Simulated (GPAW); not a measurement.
## The basis that the transmission of benzene-1,4-diselenol between two Al chains needs

How well does benzene-1,4-diselenol between two Al chains conduct at low bias, and how far do basis and functional move the answer?

Method: GPAW LCAO, PAW setups; Landauer transmission from Green's functions with principal layers (ASE), zero bias, in GPAW 26.7.0.

## (1) Starting point

The cell holds 24 atoms: 12 Al, 2 Se, 6 C and 4 H. Cell: a = 10.803 Å, b = 9.812 Å, c = 36.376 Å, α = 90.0°, β = 90.0°, γ = 90.0°. Regions: left lead, 6 atoms (6 Al); channel, 12 atoms (2 Se, 6 C and 4 H); right lead, 6 atoms (6 Al). Vacuum lies along a and b. The structure is stacked along c, and the current runs across the ab planes.

## (2) GPAW, dzp

Localised orbitals split the wire into layers that couple to their neighbours alone, which is what the Green's function method needs; double zeta with polarisation is the usual level for numbers.

run.py reads:

```python
import json
import numpy as np
from ase import Atoms
from ase.transport.calculators import TransportCalculator
from gpaw import GPAW, FermiDirac
from gpaw.lcao.tools import get_lcao_hamiltonian
from scipy.linalg import eigh

# The junction with lead layers at both ends, along the third cell vector
device = Atoms(
    ['Al', 'Al', 'Al', 'Al', 'Al', 'Al', 'Se', 'C', 'H', 'H', 'C', 'C', 'C', 'C', 'H', 'H', 'C', 'Se', 'Al', 'Al', 'Al', 'Al', 'Al', 'Al'],
    positions=[
        [5.40150, 4.90605, 1.20000],
        [5.40150, 4.90605, 3.60000],
        [5.40150, 4.90605, 6.00000],
        [5.40150, 4.90605, 8.40000],
        [5.40150, 4.90605, 10.80000],
        [5.40150, 4.90605, 13.20000],
        [5.40150, 3.25144, 14.86876],
        [5.40150, 3.25000, 16.78777],
        [3.25000, 3.25068, 16.95154],
        [7.55301, 3.25068, 16.95154],
        [4.18982, 3.25009, 17.48858],
        [6.61319, 3.25008, 17.48858],
        [4.18982, 3.25009, 18.88726],
        [6.61319, 3.25009, 18.88726],
        [3.25000, 3.25068, 19.42431],
        [7.55301, 3.25068, 19.42431],
        [5.40150, 3.25000, 19.58807],
        [5.40150, 3.25144, 21.50708],
        [5.40150, 4.90605, 23.17584],
        [5.40150, 4.90605, 25.57584],
        [5.40150, 4.90605, 27.97584],
        [5.40150, 4.90605, 30.37584],
        [5.40150, 4.90605, 32.77584],
        [5.40150, 4.90605, 35.17584]],
    cell=[[10.80301, 0.0, 0.0], [0.0, 9.8121, 0.0], [0.0, 0.0, 36.37584]],
    pbc=True)

# One principal layer of the lead: the first 4 atoms of the device
lead = Atoms(
    ['Al', 'Al', 'Al', 'Al'],
    positions=[
        [5.40150, 4.90605, 1.20000],
        [5.40150, 4.90605, 3.60000],
        [5.40150, 4.90605, 6.00000],
        [5.40150, 4.90605, 8.40000]],
    cell=[[10.80301, 0.0, 0.0], [0.0, 9.8121, 0.0], [0.0, 0.0, 9.6]],
    pbc=True)

settings = dict(mode='lcao', basis='dzp', xc='PBE', h=0.2,
                occupations=FermiDirac(0.1), maxiter=250,
                mixer=dict(beta=0.1, nmaxold=8, weight=100.0),
                convergence=dict(density=0.0001))
energies = np.arange(-2, 2 + 1e-9, 0.05)
eta = 0.0001
n1, n2 = 1, 1
# k and -k transmit alike, so half of the mesh across the current serves
mesh = [(i, j) for i in range(n1) for j in range(n2) if (i, j) <= (-i % n1, -j % n2)]
weights = np.array([1 if (i, j) == (-i % n1, -j % n2) else 2 for i, j in mesh]) / (n1 * n2)

# [... helper functions left out ...]
fermi_lead = ground_state(lead, (1, 1, 12), 'lead.txt')
fermi_device = ground_state(device, (1, 1, 2), 'device.txt')
# [... loop over the mesh left out, but for ...]
        # Shift the lead onto the potential of the device's first layer
        shift = ((H[:, 0, 0] - H0[:, 0, 0]) / S0[0, 0]).real.mean()
# [...]
kT = 8.617333e-5 * 500
bias = [0.1, 0.2, 0.5, 1.0, 1.5, 2.0]
# [... integrals and printing left out ...]
```

The run is started by

```sh
> OMP_NUM_THREADS=1 OPENBLAS_NUM_THREADS=1 python run.py
```

Log:

```text
basis functions: device 280, principal layer 52
Fermi level: lead -3.3768 eV, device -3.1262 eV; lead shifted by -0.0014 eV
largest coupling past the next layer 1.26e-15 eV, largest misfit of the first layer 0.035 eV
  E-E_F (eV)   T (one spin)  channels
    -2.000    9.1237e-01    1.0000
    -1.950    7.8867e-01    1.0000
    -1.900    6.3682e-01    1.0000
    -1.850    4.8708e-01    1.0000
    -1.800    3.5912e-01    1.0000
    -1.750    2.5898e-01    1.0000
    -1.700    1.8436e-01    1.0000
    -1.650    1.3004e-01    1.0000
    -1.600    9.0793e-02    1.0000
    -1.550    6.2405e-02    1.0000
    -1.500    4.1735e-02    1.0000
    -1.450    2.6537e-02    1.0000
    -1.400    1.5233e-02    1.0000
    -1.350    6.7149e-03    1.0000
    -1.300    2.0430e-04    1.0000
    -1.250    6.6151e-10    0.0000
[...]
1.650    1.0641e-01    3.0000
     1.700    1.1805e-01    3.0000
     1.750    1.3184e-01    3.0000
     1.800    1.4834e-01    3.0000
     1.850    1.6827e-01    3.0000
     1.900    1.9262e-01    3.0000
     1.950    2.2280e-01    3.0000
     2.000    2.6080e-01    3.0000
conductance at 500 K: 0.10095 G0 a cell; thermopower -68.33 uV/K
current from the zero-bias T(E) at 0.1 V: 0.78904 uA
current from the zero-bias T(E) at 0.2 V: 1.6207 uA
current from the zero-bias T(E) at 0.5 V: 4.8942 uA
current from the zero-bias T(E) at 1.0 V: 14.824 uA
current from the zero-bias T(E) at 1.5 V: 22.733 uA
current from the zero-bias T(E) at 2.0 V: 24.384 uA
```

It took 57 s on 1 thread of AMD EPYC 9B45 (Zen 5), shared host; peak memory 1.5 GiB.

Numbers from this step:

- conductance: 0.1010 G₀
- thermopower: -68.33 μV/K
- largest coupling past the next principal layer: 1.26e-15 eV
- largest misfit of the first principal layer: 0.03546 eV
- shift that aligns the lead: -0.001433 eV
- basis functions of the junction: 280
- basis functions of a principal layer: 52
- transmission at the Fermi level (one spin): 0.09523
- open channels of the lead at the Fermi level (one spin): 2

One spin. Table of transmission, zone mean by energy, zero at the Fermi level:

energy (eV), transmission, zone mean and a bar:
```
   -2.000      0.912 ##############################
   -1.800      0.359 ############
   -1.600      0.091 ###
   -1.400      0.015 #
   -1.200      0.000 
   -1.000      0.000 
   -0.800      0.000 
   -0.600      0.000 
   -0.400      0.000 
   -0.200      0.020 #
    0.000      0.095 ###
    0.200      0.260 #########
    0.400      0.598 ####################
    0.450      0.641 #####################
    0.600      0.489 ################
    0.800      0.107 ####
    1.000      0.038 #
    1.200      0.053 ##
    1.400      0.069 ##
    1.600      0.097 ###
    1.800      0.148 #####
    2.000      0.261 #########
```

Crossings of the lead's bands, unfolded to its shortest repeat. Open channels, zone mean against energy, zero at the Fermi level:

```csv
energy (eV),"open channels, zone mean"
-2.000,1
-1.800,1
-1.600,1
-1.400,1
-1.200,0
-1.000,0
-0.800,0
-0.600,0
-0.400,0
-0.200,2
0.000,2
0.200,2
0.400,2
0.600,2
0.800,2
1.000,3
1.200,3
1.400,3
1.600,3
1.800,3
2.000,3
```

Not self-consistent under bias; the bias window is split evenly. Current through one cell, from the zero-bias transmission against bias:

```
bias (V)  current through one cell, from the zero-bias transmission (μA)
   0.100                                                           0.789
   0.200                                                            1.62
   0.500                                                            4.89
   1.000                                                            14.8
   1.500                                                            22.7
   2.000                                                            24.4
```

Table of transmission of the three most open eigenchannels by energy, zero at the Fermi level:

```
energy (eV)  channel 1  channel 2  channel 3
      -2.00      0.912          0          0
      -1.85      0.487          0          0
      -1.70      0.184          0          0
      -1.60     0.0908          0          0
      -1.45     0.0265          0          0
      -1.30     2.0e-4          0          0
      -1.15    4.6e-11          0          0
      -1.05    1.1e-11          0          0
      -0.90    3.1e-12          0          0
      -0.75    1.5e-12          0          0
      -0.60    1.2e-12          0          0
      -0.50    1.7e-12          0          0
      -0.35    0.00224     3.4e-4          0
      -0.20     0.0189     8.1e-4          0
      -0.05     0.0705    0.00119          0
       0.00     0.0940    0.00124          0
       0.05      0.121    0.00124          0
       0.20      0.259    0.00107          0
       0.35      0.519     8.9e-4          0
       0.50      0.637     7.7e-4          0
       0.60      0.489     7.3e-4          0
       0.75      0.170     7.0e-4          0
       0.90     0.0325     6.9e-4          0
       1.05     0.0415     6.9e-4     1.7e-5
       1.15     0.0485     7.0e-4     6.2e-5
       1.30     0.0590     7.3e-4     2.0e-4
       1.45     0.0733     7.9e-4     4.3e-4
       1.60     0.0949     9.0e-4     7.7e-4
       1.70      0.116    0.00108    0.00102
       1.85      0.165    0.00170    0.00140
       2.00      0.255    0.00275    0.00257
```

Couplings past the next layer reach 1.3e-15 eV, small enough to drop; the matrix elements of the cell's first layer differ from the bulk lead's by up to 0.035 eV. That layer keeps its own values in the calculation, and only beyond it is the lead taken as perfect. The Fermi levels of lead and junction count from different zeros of potential, one for each periodic cell; with both set to zero, the small remaining shift is what aligns them. By hand: G = 0.1010 × 77.48 μS = 7.82 μS, a resistance of 128 kΩ; at 0.1 V a linear junction would pass 0.782 μA, and the integral over the bias window gives 0.789 μA. Mott's formula, S = -(π²/3)(k_B²T/e) d ln T/dE, has the prefactor 12.2 μV/K·eV at 500 K; T = 0.07166 at -0.05 eV and 0.1227 at 0.05 eV give a slope of 5.38 per eV and S = -65.7 μV/K, beside -68.3 μV/K from the thermal integral, which interpolates the same grid.

## (3) GPAW, szp: basis = "szp(dzp)"

The second zeta is dropped, the polarisation orbitals stay.

run.py: that of step 2 with these lines changed.

```diff
@@ -50,3 +50,3 @@
 
-settings = dict(mode='lcao', basis='dzp', xc='PBE', h=0.2,
+settings = dict(mode='lcao', basis='szp(dzp)', xc='PBE', h=0.2,
                 occupations=FermiDirac(0.1), maxiter=250,
```

Log:

```text
basis functions: device 196, principal layer 36
Fermi level: lead -3.8592 eV, device -3.6627 eV; lead shifted by -0.0008 eV
largest coupling past the next layer 9.49e-16 eV, largest misfit of the first layer 0.038 eV
  E-E_F (eV)   T (one spin)  channels
    -2.000    5.7186e-01    1.0000
    -1.950    4.4332e-01    1.0000
    -1.900    3.3390e-01    1.0000
    -1.850    2.4676e-01    1.0000
    -1.800    1.8008e-01    1.0000
    -1.750    1.3011e-01    1.0000
    -1.700    9.2979e-02    1.0000
    -1.650    6.5393e-02    1.0000
    -1.600    4.4807e-02    1.0000
    -1.550    2.9326e-02    1.0000
    -1.500    1.7566e-02    1.0000
    -1.450    8.5284e-03    1.0000
    -1.400    1.4891e-03    1.0000
    -1.350    1.1304e-09    0.0000
    -1.300    1.8110e-10    0.0000
    -1.250    5.8128e-11    0.0000
[...]
1.650    3.5056e-01    3.0000
     1.700    4.2719e-01    3.0000
     1.750    5.2866e-01    3.0000
     1.800    6.5735e-01    3.0000
     1.850    8.0595e-01    3.0000
     1.900    9.4168e-01    3.0000
     1.950    1.0016e+00    3.0000
     2.000    9.3830e-01    3.0000
conductance at 500 K: 0.18202 G0 a cell; thermopower -88.62 uV/K
current from the zero-bias T(E) at 0.1 V: 1.4374 uA
current from the zero-bias T(E) at 0.2 V: 3.0376 uA
current from the zero-bias T(E) at 0.5 V: 10.179 uA
current from the zero-bias T(E) at 1.0 V: 26.8 uA
current from the zero-bias T(E) at 1.5 V: 32.314 uA
current from the zero-bias T(E) at 2.0 V: 33.443 uA
```

Wall time 48 s (1 thread); peak memory 1.5 GiB.

Numbers from this step:

| Item | Value |
| --- | --- |
| conductance | 0.1820 G₀ |
| thermopower | -88.62 μV/K |
| largest coupling past the next principal layer | 9.49e-16 eV |
| largest misfit of the first principal layer | 0.03763 eV |
| shift that aligns the lead | -8.28e-4 eV |
| basis functions of the junction | 196 |
| basis functions of a principal layer | 36 |
| transmission at the Fermi level (one spin) | 0.1570 |

One spin. Transmission, zone mean against energy, zero at the Fermi level:

```
energy (eV)  transmission, zone mean
     -2.000                    0.572
     -1.800                    0.180
     -1.600                   0.0448
     -1.400                  0.00149
     -1.200                  2.5e-11
     -1.000                  3.3e-12
     -0.800                  1.3e-12
     -0.600                  1.2e-12
     -0.400                  3.3e-11
     -0.200                   0.0303
      0.000                    0.157
      0.200                    0.651
      0.350                    0.988
      0.400                    0.986
      0.600                    0.235
      0.800                   0.0395
      1.000                   0.0742
      1.200                    0.105
      1.400                    0.161
      1.600                    0.358
      1.800                    0.657
      1.950                     1.00
      2.000                    0.938
```

Crossings of the lead's bands, unfolded to its shortest repeat. Open channels, zone mean against energy, zero at the Fermi level:

energy (eV), open channels, zone mean and a bar:
```
    -2.00       1.00 ##########
    -1.85       1.00 ##########
    -1.70       1.00 ##########
    -1.60       1.00 ##########
    -1.45       1.00 ##########
    -1.30       0.00 
    -1.15       0.00 
    -1.05       0.00 
    -0.90       0.00 
    -0.75       0.00 
    -0.60       0.00 
    -0.50       0.00 
    -0.35       2.00 ####################
    -0.20       2.00 ####################
    -0.05       2.00 ####################
     0.00       2.00 ####################
     0.05       2.00 ####################
     0.20       2.00 ####################
     0.35       2.00 ####################
     0.50       2.00 ####################
     0.60       2.00 ####################
     0.75       2.00 ####################
     0.90       3.00 ##############################
     1.05       3.00 ##############################
     1.15       3.00 ##############################
     1.30       3.00 ##############################
     1.45       3.00 ##############################
     1.60       3.00 ##############################
     1.70       3.00 ##############################
     1.85       3.00 ##############################
     2.00       3.00 ##############################
```

Not self-consistent under bias; the bias window is split evenly. The current through one cell, from the zero-bias transmission by bias:

```csv
bias (V),"current through one cell, from the zero-bias transmission (μA)"
0.100,1.44
0.200,3.04
0.500,10.2
1.000,26.8
1.500,32.3
2.000,33.4
```

The transmission of the three most open eigenchannels by energy, zero at the Fermi level:

```
energy (eV)  channel 1  channel 2  channel 3
      -2.00      0.572          0          0
      -1.85      0.247          0          0
      -1.70     0.0930          0          0
      -1.60     0.0448          0          0
      -1.45    0.00853          0          0
      -1.30    1.8e-10          0          0
      -1.15    1.3e-11          0          0
      -1.05    4.8e-12          0          0
      -0.90    1.9e-12          0          0
      -0.75    1.2e-12          0          0
      -0.60    1.2e-12          0          0
      -0.50    1.6e-12          0          0
      -0.35    0.00336     1.7e-4          0
      -0.20     0.0296     7.4e-4          0
      -0.05      0.110    0.00115          0
       0.00      0.156    0.00121          0
       0.05      0.220    0.00122          0
       0.20      0.650    0.00106          0
       0.35      0.987     8.8e-4          0
       0.50      0.753     7.7e-4          0
       0.60      0.234     7.3e-4          0
       0.75     0.0162     7.1e-4    6.7e-11
       0.90     0.0598     7.2e-4     3.7e-5
       1.05     0.0799     7.6e-4     1.3e-4
       1.15     0.0948     8.3e-4     2.3e-4
       1.30      0.126    0.00104     4.6e-4
       1.45      0.181    0.00194     8.0e-4
       1.60      0.289     0.0678    0.00129
       1.70      0.425    0.00172     9.2e-5
       1.85      0.803    0.00257     4.8e-5
       2.00      0.934    0.00375     1.2e-4
```

The conductance, 0.182 G₀, lies 80 % above that of the dzp run.

## (4) Minimal basis

One function for each valence shell of the setup, as for a first survey of a large system.

run.py: that of step 3 with these lines changed.

```diff
@@ -50,3 +50,3 @@
 
-settings = dict(mode='lcao', basis='szp(dzp)', xc='PBE', h=0.2,
+settings = dict(mode='lcao', basis='sz(dzp)', xc='PBE', h=0.2,
                 occupations=FermiDirac(0.1), maxiter=250,
```

Log:

```text
basis functions: device 84, principal layer 16
Fermi level: lead -4.1198 eV, device -3.9020 eV; lead shifted by 0.0112 eV
largest coupling past the next layer 1.01e-15 eV, largest misfit of the first layer 0.051 eV
  E-E_F (eV)   T (one spin)  channels
    -2.000    3.2039e-01    1.0000
    -1.950    2.0045e-01    1.0000
    -1.900    1.1926e-01    1.0000
[...]
1.950    9.2169e-01    3.0000
     2.000    9.9598e-01    3.0000
conductance at 500 K: 0.33255 G0 a cell; thermopower -89.46 uV/K
current from the zero-bias T(E) at 0.1 V: 2.6189 uA
current from the zero-bias T(E) at 0.2 V: 5.4688 uA
current from the zero-bias T(E) at 0.5 V: 15.933 uA
current from the zero-bias T(E) at 1.0 V: 29.969 uA
current from the zero-bias T(E) at 1.5 V: 31.706 uA
current from the zero-bias T(E) at 2.0 V: 32.841 uA
```

Elapsed: 35 s, on 1 thread; peak memory 1.4 GiB.

This step gave:

```yaml
conductance: 0.3326 G₀
thermopower: -89.46 μV/K
largest_coupling_past_the_next_principal_layer: 1.01e-15 eV
largest_misfit_of_the_first_principal_layer: 0.05124 eV
shift_that_aligns_the_lead: 0.01124 eV
basis_functions_of_the_junction: 84
basis_functions_of_a_principal_layer: 16
transmission_at_the_fermi_level_one_spin: 0.2850
```

The conductance, 0.333 G₀, lies 229 % above that of the dzp run.

## (5) RPBE in the dzp basis: xc = "RPBE"

Back in the dzp basis, the functional changes from PBE to RPBE, to set the spread between functionals beside that between bases.

run.py: that of step 4 with these lines changed.

```diff
@@ -50,3 +50,3 @@
 
-settings = dict(mode='lcao', basis='sz(dzp)', xc='PBE', h=0.2,
+settings = dict(mode='lcao', basis='dzp', xc='RPBE', h=0.2,
                 occupations=FermiDirac(0.1), maxiter=250,
```

Log:

```text
basis functions: device 280, principal layer 52
Fermi level: lead -3.3218 eV, device -3.0672 eV; lead shifted by -0.0015 eV
largest coupling past the next layer 1.01e-15 eV, largest misfit of the first layer 0.035 eV
  E-E_F (eV)   T (one spin)  channels
    -2.000    9.1788e-01    1.0000
    -1.950    7.9194e-01    1.0000
    -1.900    6.3564e-01    1.0000
[...]
1.950    2.1171e-01    3.0000
     2.000    2.4585e-01    3.0000
conductance at 500 K: 0.086823 G0 a cell; thermopower -59.99 uV/K
current from the zero-bias T(E) at 0.1 V: 0.67685 uA
current from the zero-bias T(E) at 0.2 V: 1.3798 uA
current from the zero-bias T(E) at 0.5 V: 4.0092 uA
current from the zero-bias T(E) at 1.0 V: 12.27 uA
current from the zero-bias T(E) at 1.5 V: 20.879 uA
current from the zero-bias T(E) at 2.0 V: 23.465 uA
```

Elapsed: 57 s, on 1 thread; peak memory 1.5 GiB.

Numbers from this step:

| Property | Result |
| --- | --- |
| conductance | 0.08682 G₀ |
| thermopower | -59.99 μV/K |
| largest misfit of the first principal layer | 0.03527 eV |
| shift that aligns the lead | -0.001454 eV |
| basis functions of the junction | 280 |
| basis functions of a principal layer | 52 |
| transmission at the Fermi level (one spin) | 0.08356 |

One spin. Table of transmission, zone mean by energy, zero at the Fermi level:

energy (eV), transmission, zone mean and a bar:
```
    -2.00      0.918 ##############################
    -1.85      0.482 ################
    -1.70      0.178 ######
    -1.60      0.086 ###
    -1.45      0.025 #
    -1.30      0.000 
    -1.15      0.000 
    -1.05      0.000 
    -0.90      0.000 
    -0.75      0.000 
    -0.60      0.000 
    -0.50      0.000 
    -0.35      0.003 
    -0.20      0.020 #
    -0.05      0.065 ##
     0.00      0.084 ###
     0.05      0.104 ###
     0.20      0.201 #######
     0.35      0.403 #############
     0.50      0.580 ###################
     0.60      0.530 #################
     0.75      0.265 #########
     0.90      0.082 ###
     1.05      0.038 #
     1.15      0.047 ##
     1.30      0.059 ##
     1.45      0.073 ##
     1.60      0.094 ###
     1.70      0.115 ####
     1.85      0.162 #####
     2.00      0.246 ########
```

The conductance, 0.0868 G₀, lies 14 % below that of the dzp run.

## (6) Cost and result by level

Times are for 1 thread of AMD EPYC 9B45 (Zen 5), shared host. The runs compared:

| no. | run | conductance (G₀) | time | memory (GiB) |
| --- | --- | --- | --- | --- |
| 1 | dzp | 0.1010 | 57 s | 1.5 |
| 2 | szp | 0.1820 | 48 s | 1.5 |
| 3 | sz | 0.3326 | 35 s | 1.4 |
| 4 | dzp RPBE | 0.08682 | 57 s | 1.5 |

[end of part 1 of 2]

[Logs are printed without paths, hosts, clocks, repeated set-up lines and the standing remarks that a program may print on its own settings, such as how far it seeks lower states.]

[Hosts, paths, dates, database ids (printed as entryN), source tags and the programs' standing remarks are cut or masked in the printed files.]
